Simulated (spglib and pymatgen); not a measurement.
```cif
data_Ge4Rh4
_chemical_formula_sum 'Ge4 Rh4'
_space_group_name_H-M_alt 'Pnma'
_space_group_IT_number 62
_space_group_name_Hall '-P 2ac 2n'
_cell_length_a 5.67270
_cell_length_b 3.29391
_cell_length_c 6.45750
_cell_angle_alpha 90.000
_cell_angle_beta 90.000
_cell_angle_gamma 90.000
loop_
_space_group_symop_operation_xyz
  'x, y, z'
  '-x, -y, -z'
  '-x+1/2, -y, z+1/2'
  'x+1/2, y, -z+1/2'
  'x+1/2, -y+1/2, -z+1/2'
  '-x+1/2, y+1/2, z+1/2'
  '-x, y+1/2, -z'
  'x, -y+1/2, z'
loop_
_atom_site_label
_atom_site_type_symbol
_atom_site_symmetry_multiplicity
_atom_site_Wyckoff_symbol
_atom_site_fract_x
_atom_site_fract_y
_atom_site_fract_z
_atom_site_occupancy
Ge1 Ge 4 c 0.19174 0.25000 0.56357 1
Rh1 Rh 4 c 0.00456 0.25000 0.20338 1
```

Task: Do the factor-group analysis of the Γ-point phonons.

Result: Point group mmm, 8 atoms in the primitive cell, 24 modes. Γ = 4Ag + 2B1g + 4B2g + 2B3g + 2Au + 4B1u + 2B2u + 4B3u. Acoustic: B1u + B2u + B3u. IR active: 3B1u + B2u + 3B3u. Raman active: 4Ag + 2B1g + 4B2g + 2B3g. Silent: 2Au. (Labels as in phonopy's character tables, standard setting.)

The structure is the DFT-relaxed one (GGA, GGA+U or r2SCAN) of Materials Project entry mp-22239. (spglib and pymatgen; tolerance 0.01 Å.)
